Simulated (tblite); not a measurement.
H$_{2}$I$_{2}$Si, singlet, geometry from GFN2-xTB; IPEA1-xTB run with tblite.

The tblite input:
```
$ tblite run mol.xyz --method ipea1 --charge 0 --spin 0 --json tblite.json --no-restart

# file mol.xyz
5

Si     0.00263397    -1.21615354     0.04590132
I      2.00783398     0.20206692    -0.01564962
I     -2.00869176     0.19398498     0.00070142
H      0.00918848    -1.93604203     1.30014916
H     -0.00060186    -2.02855865    -1.15051312
```

What the program printed (banner, timings and long lists left out):

```
xTB calculator
 | screened Coulomb repulsion
 | Coulomb electrostatics
 |  * isotropic Klopman-Ohno-Mataga-Nishimoto electrostatics
 |  * onsite third-order electrostatics
 | DFT-D3(BJ) dispersion correction

halogen bonding energy    0.0000000000000E+00 Eh
repulsion energy          5.5064377677660E-02 Eh
dispersion energy        -2.2485674371337E-03 Eh
number of electrons       2.0000000000000E+01 e
integral cutoff           4.0000000000000E+01 bohr

------------------------------------------------------------
  cycle        total energy    energy error   density error
------------------------------------------------------------
      1     -11.08275690590  -1.1135573E+01   3.4427682E-01
      2     -11.08398839184  -1.2314859E-03   2.0653758E-01
      3     -11.07946416338   4.5242285E-03   4.2928129E-02
      4     -11.08451909092  -5.0549275E-03   1.0312853E-02
      5     -11.08459350589  -7.4414977E-05   2.4292544E-03
      6     -11.08460437536  -1.0869464E-05   1.0702223E-03
      7     -11.08460631121  -1.9358512E-06   3.7624047E-05
      8     -11.08460631399  -2.7809826E-09   3.6840365E-06
------------------------------------------------------------

electronic energy        -1.1137422124231E+01 Eh
total energy             -1.1084606313990E+01 Eh

Post processing:
 | Mayer-Wiberg bond orders

[Info] JSON dump of results written to 'tblite.json'
```
